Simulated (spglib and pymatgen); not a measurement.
Simulated powder pattern, Cu Kα1, λ = 1.54056 Å (kinematic, ideal powder, no thermal factors, no anomalous dispersion; the 14 strongest lines at most, above 1 %, up to 2θ = 90°):

```
2θ (°)  I/Imax (%)
------  ----------
15.62           41
15.66          100
20.34           30
26.07           13
27.25           29
27.32           33
30.19           13
30.36           30
30.38           17
30.54           28
30.75           33
41.37           14
44.48           17
48.25           13
```

Q: Pick the candidate that matches the pattern.
(A) K2HfF6, C2/c (No. 15), a = 6.5232 Å, b = 11.3354 Å, c = 6.8310 Å, α = γ = 90.00°, β = 90.92°
(B) K4Hf5O12, P-3m1 (No. 164), a = b = 5.7657 Å, c = 10.3244 Å, α = β = 90.00°, γ = 120.00°
(C) TmHfF7, P2₁ (No. 4), a = 5.9157 Å, b = 5.6051 Å, c = 8.0690 Å, α = γ = 90.00°, β = 102.76°
(D) K2GeF6, P6₃mc (No. 186), a = b = 5.6851 Å, c = 9.2268 Å, α = β = 90.00°, γ = 120.00°

A: A, K2HfF6, C2/c (No. 15), a = 6.5232 Å, b = 11.3354 Å, c = 6.8310 Å, α = γ = 90.00°, β = 90.92°

Other candidates: K4Hf5O12, DFT-relaxed, Materials Project mp-974482; TmHfF7, DFT-relaxed, Materials Project mp-1207968; K2GeF6, DFT-relaxed, Materials Project mp-14168.

Structure: Materials Project mp-14128, relaxed with DFT. Worked out with spglib and pymatgen to 0.01 Å.
